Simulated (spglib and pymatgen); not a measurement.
Space group R-3m, hexagonal axes (No. 166); a = 3.314 Å, b = 3.314 Å, c = 32.432 Å, α = 90.00°, β = 90.00°, γ = 120.00°

```tsv
atom	site	symmetry	x	y	z
Zr	6c	3m	0.0000	0.0000	0.1255
Zr	6c	3m	0.0000	0.0000	0.3760
C	6c	3m	0.0000	0.0000	0.2519
C	3b	-3m	0.0000	0.0000	0.5000
N	3a	-3m	0.0000	0.0000	0.0000
```

Q: Decompose the zone-centre vibrations into irreducible representations and say which are IR or Raman active.

A: Point group -3m, 8 atoms in the primitive cell, 24 modes. Γ = 3A1g + 3Eg + 5A2u + 5Eu. Acoustic: A2u + Eu. IR active: 4A2u + 4Eu. Raman active: 3A1g + 3Eg. Silent: none. (Labels as in phonopy's character tables, standard setting.)

Coordinates from mp-1215389 of the Materials Project (computed, not measured). By spglib and pymatgen, symprec 0.01 Å.
